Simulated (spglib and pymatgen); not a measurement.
Simulated powder pattern, Fe Kα, λ = 1.93735 Å (kinematic, ideal powder, no thermal factors, no anomalous dispersion; the 14 strongest lines at most, above 1 %, up to 2θ = 90°):

| 2θ (°) | I/Imax (%) |
|---|---|
| 34.49 | 2.7 |
| 49.58 | 46 |
| 55.91 | 100 |
| 61.80 | 93 |

Task: To which candidate does the pattern belong?
A) CoSi2, Fm-3m (No. 225), a = b = c = 5.3128 Å, α = β = γ = 90.00°
B) FeCo, Pm-3m (No. 221), a = b = c = 2.8390 Å, α = β = γ = 90.00°
C) VGe2, P6₂22 (No. 180), a = b = 4.7742 Å, c = 6.5840 Å, α = β = 90.00°, γ = 120.00°
D) V3Co, Pm-3n (No. 223), a = b = c = 4.6205 Å, α = β = γ = 90.00°

Result: D, V3Co, Pm-3n (No. 223), a = b = c = 4.6205 Å, α = β = γ = 90.00°

Other candidates: VGe2, DFT-relaxed, Materials Project mp-1084800; FeCo, DFT-relaxed, Materials Project mp-2090; CoSi2, DFT-relaxed, Materials Project mp-2379.

Coordinates from mp-1585 of the Materials Project (computed, not measured). Analysis: spglib and pymatgen, 0.01 Å.
